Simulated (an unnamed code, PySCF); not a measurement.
BCl₂H₃O₂Si, SMILES OB(O)[SiH](Cl)Cl. Atoms are numbered in the order given.

```xyz
9

Si    -0.3273    -0.3824     0.5294
Cl    -0.7431     1.2607     1.7772
Cl    -1.5357    -0.2605    -1.1583
B      1.6284    -0.1385     0.0446
O      2.2835     0.9865     0.4289
O      2.2582    -1.0971    -0.6730
H     -0.7329    -1.6020     1.2716
H      1.7267     1.5896     0.9440
H      3.1800    -0.8687    -0.8688
```

Geometry: B3LYP-D3(BJ)/def2-SVP. This is a generated structure with no PubChem entry under its InChIKey; it may be hypothetical. One conformer was computed; it need not be the lowest.

Two levels are set side by side: PBE-D3(BJ)/def2-SVP (unnamed code) and B3LYP-D3(BJ)/def2-SVP (unnamed code). Each level has its own optimised geometry; the coordinates shown are those of the second. Frequencies come from the Hessian of PySCF at each geometry. Differences are taken from unrounded values.

```
quantity                            B3LYP-D3(BJ)  PBE-D3(BJ)  PBE-D3(BJ) minus B3LYP-D3(BJ)
----------------------------------  ------------  ----------  -----------------------------
mean bond length (Å)                       1.543       1.552                          0.009
bond Si1–Cl2 (Å)                           2.105       2.113                          0.008
bond Si1–Cl3 (Å)                           2.079       2.083                          0.004
bond Si1–B4 (Å)                            2.030       2.035                          0.005
bond B4–O5 (Å)                             1.357       1.366                          0.008
bond B4–O6 (Å)                             1.353       1.361                          0.008
bond Si1–H7 (Å)                            1.484       1.499                          0.015
bond O5–H8 (Å)                             0.969       0.980                          0.011
bond O6–H9 (Å)                             0.970       0.978                          0.009
highest harmonic wavenumber (cm⁻¹)          3789        3676                           -113
mean harmonic wavenumber (cm⁻¹)              987         958                            -29
zero-point energy (kcal/mol)               29.63       28.75                          -0.88
```

Exact exchange shortens and stiffens bonds; PBE has none. Differences between two approximate levels are no errors against the true value.
